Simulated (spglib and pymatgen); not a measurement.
Film: TlSbO3, R-3, hexagonal axes (No. 148), a = b = 5.3330 Å, c = 21.7375 Å, α = β = 90.00°, γ = 120.00°.

Substrate: InP, F-43m (No. 216), a = b = c = 5.9039 Å, α = β = γ = 90.00°; face (001).

### Question
Find a small coincidence cell for low-index faces of TlSbO3 on InP (001), and its misfit.

### Answer
One answer among several that fit: lattice matching after Zur and McGill, cells up to 250 Å², about 3 % in length and 1 % in angle, strain as put on the film; geometry alone, chemistry at the interface ignored.

```csv
film face,film meshes,substrate meshes,area (Å²),side 1 (Å),side 2 (Å),angle (°),strain 1 (%),strain 2 (%)
(001),none,–,–,–,–,–,–,–
(100),none,–,–,–,–,–,–,–
(110),none,–,–,–,–,–,–,–
(012),5,12,209.1,13.20,16.70,71.6,-0.4,+0.4
```

InP: The structure is the DFT-relaxed one (GGA, GGA+U or r2SCAN) of Materials Project entry mp-20351.

Coordinates from mp-30058 of the Materials Project (computed, not measured). (spglib and pymatgen; tolerance 0.01 Å.)
